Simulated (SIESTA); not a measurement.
SIESTA 5.4.2, DFT, PBE, numerical atomic orbitals DZP, PseudoDojo PBE standard norm-conserving (rewritten from UPF to PSML): ZnCd3S4, atoms displaced (from the phase in space group 215, mp-1078780) (S4ZnCd3), 8 atoms. Basis and mesh were picked for this test and aren't claimed converged.

* **cell**: 5.76, 5.76, 5.76 Å; 90, 90, 90°
* **distance to the nearest atom**: 2.33 to 2.53 Å
* **task**: scf
* **k mesh**: 4×4×4
* **PAO.BasisSize**: DZP
* **PAO.EnergyShift**: 0.01 Ry
* **ElectronicTemperature**: 300 K
* **MaxSCFIterations**: 200
* **SCF.Mixer.Method**: Pulay
* **SCF.Mixer.Weight**: 0.25
* **SCF.Mixer.History**: 6
* **SCF.DM.Tolerance**: 0.0001
* **Diag.ParallelOverK**: true
* **SolutionMethod**: diagon (default)
* **Diag.Algorithm**: Divide-and-Conquer (default)
* **SCF.Mix**: Hamiltonian (default)
* **SCF.H.Tolerance**: 0.001 eV (default)
* **SCF.Mixer.Variant**: stable (default)
* **k-points (reference run)**: 44
* **basis orbitals (reference run)**: 128
* **electrons (reference run)**: 104
* **real-space mesh (reference run)**: 120×120×120

```xyz
8
Lattice="5.7595 0.0000 0.0000 0.0000 5.7595 0.0000 0.0000 0.0000 5.7595" Properties=species:S:1:pos:R:3 pbc="T T T"
S      4.3935     4.4032     1.3462
S      4.3741     1.3353     4.3974
S      1.3396     1.3776     1.4221
S      1.3502     4.3859     4.4517
Zn     5.7490     5.7584     5.7506
Cd     5.7117     2.9089     2.8948
Cd     2.8908     0.0365     2.8927
Cd     2.8721     2.8444     5.7568
```

Differences are taken against the run with MeshCutoff = 1000 Ry; no run here is proven converged. Single runs; times are not shown.

Measured:

| setting | mesh | energy against the reference | difference in forces (largest component) | difference in pressure |
|---|---|---|---|---|
| the reference | 120×120×120 | — | — | — |
| MeshCutoff = 300 Ry | 64×64×64 | −0.63 meV/atom | 4.2 meV/Å | 0.0014 GPa |
| MeshCutoff = 100 Ry | 36×36×36 | −14 meV/atom | 260 meV/Å | 0.34 GPa |

**Question.** How far does the result lie from the reference with MeshCutoff = 600 Ry?

**Answer.** mesh: 90×90×90; energy against the reference: −0.11 meV/atom; difference in forces (largest component): 3.0 meV/Å; difference in pressure: 0.0053 GPa. Total energies are compared here; the mesh comes in steps, so neighbouring cutoffs can share one.
